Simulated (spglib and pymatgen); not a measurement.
```cif
data_Na12Se36Ta18
_chemical_formula_sum 'Na12 Ta18 Se36'
_space_group_name_H-M_alt 'R32 :H'
_space_group_IT_number 155
_space_group_name_Hall 'R 3 2"'
_cell_length_a 6.06970
_cell_length_b 6.06970
_cell_length_c 45.64132
_cell_angle_alpha 90.000
_cell_angle_beta 90.000
_cell_angle_gamma 120.000
loop_
_atom_site_label
_atom_site_type_symbol
_atom_site_symmetry_multiplicity
_atom_site_Wyckoff_symbol
_atom_site_fract_x
_atom_site_fract_y
_atom_site_fract_z
_atom_site_occupancy
Na1 Na 6 c 0.00000 0.00000 0.41674 1
Na2 Na 6 c 0.00000 0.00000 0.08341 1
Ta1 Ta 6 c 0.00000 0.00000 0.16666 1
Ta2 Ta 3 b 0.00000 0.00000 0.50000 1
Ta3 Ta 9 d 0.00000 0.33343 0.00000 1
Se1 Se 18 f 0.33148 0.33150 0.20272 1
Se2 Se 18 f 0.33444 0.33338 0.03604 1
```

Task: How many optical modes are there at Γ, of which symmetry, and which show in IR and Raman spectra?

Result: Point group 32, 22 atoms in the primitive cell, 66 modes. Γ = 10A1 + 12A2 + 22E. Acoustic: A2 + E. IR active: 11A2 + 21E. Raman active: 10A1 + 21E. Silent: none. (Labels as in phonopy's character tables, standard setting.)

Structure: Materials Project mp-1221424, relaxed with DFT. Analysis: spglib and pymatgen, 0.01 Å.
